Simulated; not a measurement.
Species: C$_{3}$H$_{10}$SSi, SMILES `C[Si](C)(C)S` (C–Si–S–H torsion 180°) (charge 0, multiplicity 1).

Question: Give a relaxed geometry from the program with B3LYP-D3(BJ)/def2-TZVP.

Answer: This is not unique; one that fits is the end point of this relaxation, one of several conformers (outside a Z-matrix the atoms follow the SMILES, hydrogens last).
Bonds (Å): C1–Si2 1.872, C1–H6 1.093, C1–H7 1.091, C1–H8 1.091, Si2–C3 1.873, Si2–C4 1.873, Si2–S5 2.168, C3–H9 1.093, C3–H10 1.091, C3–H11 1.092, C4–H12 1.091, C4–H13 1.093, C4–H14 1.092, S5–H15 1.344. Bond angles (°): Si2–C1–H6 110.2, Si2–C1–H7 111.3, Si2–C1–H8 111.3, H6–C1–H7 107.9, H6–C1–H8 107.9, H7–C1–H8 108.1, C1–Si2–C3 111.0, C1–Si2–C4 111.0, C1–Si2–S5 104.5, C3–Si2–C4 109.9, C3–Si2–S5 110.1, C4–Si2–S5 110.1, Si2–C3–H9 110.6, Si2–C3–H10 111.0, Si2–C3–H11 111.2, H9–C3–H10 108.3, H9–C3–H11 107.8, H10–C3–H11 107.9, Si2–C4–H12 111.0, Si2–C4–H13 110.6, Si2–C4–H14 111.2, H12–C4–H13 108.3, H12–C4–H14 107.9, H13–C4–H14 107.8, Si2–S5–H15 95.4.
